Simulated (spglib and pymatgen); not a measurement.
CeB2Ru2Rh in Cmmm

```cif
data_B4Ce2Rh2Ru4
_chemical_formula_sum 'Ce2 B4 Ru4 Rh2'
_space_group_name_H-M_alt 'Cmmm'
_space_group_IT_number 65
_space_group_name_Hall '-C 2 2'
_cell_length_a 5.62026
_cell_length_b 9.48882
_cell_length_c 3.00428
_cell_angle_alpha 90.000
_cell_angle_beta 90.000
_cell_angle_gamma 90.000
loop_
_atom_site_label
_atom_site_type_symbol
_atom_site_symmetry_multiplicity
_atom_site_Wyckoff_symbol
_atom_site_fract_x
_atom_site_fract_y
_atom_site_fract_z
_atom_site_occupancy
Ce1 Ce 2 a 0.00000 0.00000 0.00000 1
B1 B 4 i 0.00000 0.32829 0.00000 1
Ru1 Ru 4 f 0.25000 0.25000 0.50000 1
Rh1 Rh 2 c 0.00000 0.50000 0.50000 1
```

Do the factor-group analysis of the Γ-point phonons.

Point group mmm, 6 atoms in the primitive cell, 18 modes. Γ = Ag + B1g + B3g + Au + 4B1u + 5B2u + 5B3u. Acoustic: B1u + B2u + B3u. IR active: 3B1u + 4B2u + 4B3u. Raman active: Ag + B1g + B3g. Silent: Au. (Labels as in phonopy's character tables, standard setting.)

The structure is the DFT-relaxed one (GGA, GGA+U or r2SCAN) of Materials Project entry mp-1226655. (spglib and pymatgen; tolerance 0.01 Å.)
